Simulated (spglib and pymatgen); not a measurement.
## TbCd2 in P6/mmm

```cif
data_Cd2Tb
_chemical_formula_sum 'Tb1 Cd2'
_space_group_name_H-M_alt 'P6/mmm'
_space_group_IT_number 191
_space_group_name_Hall '-P 6 2'
_cell_length_a 4.92794
_cell_length_b 4.92794
_cell_length_c 3.47449
_cell_angle_alpha 90.000
_cell_angle_beta 90.000
_cell_angle_gamma 120.000
loop_
_atom_site_label
_atom_site_type_symbol
_atom_site_symmetry_multiplicity
_atom_site_Wyckoff_symbol
_atom_site_fract_x
_atom_site_fract_y
_atom_site_fract_z
_atom_site_occupancy
Tb1 Tb 1 a 0.00000 0.00000 0.00000 1
Cd1 Cd 2 d 0.33333 0.66667 0.50000 1
```

Q: Describe the stacking of atomic layers parallel to (101) and the surface mesh of an ideal cut.

A: Surface mesh 4.928 Å × 6.030 Å, angle 114.1°, area 27.12 Å². The stacking repeats (up to a lateral shift) every 2.694 Å. Layers (atoms within 0.1 Å grouped), per mesh:

```json
[
 {"layer": "1", "height (Å)": "0.00", "atoms": "Cd", "gap to next (Å)": "0.45"},
 {"layer": "2", "height (Å)": "0.45", "atoms": "Tb", "gap to next (Å)": "0.45"},
 {"layer": "3", "height (Å)": "0.90", "atoms": "Cd", "gap to next (Å)": "1.80"}
]
```

Structure: Materials Project mp-30497, relaxed with DFT. Analysis: spglib and pymatgen, 0.01 Å.
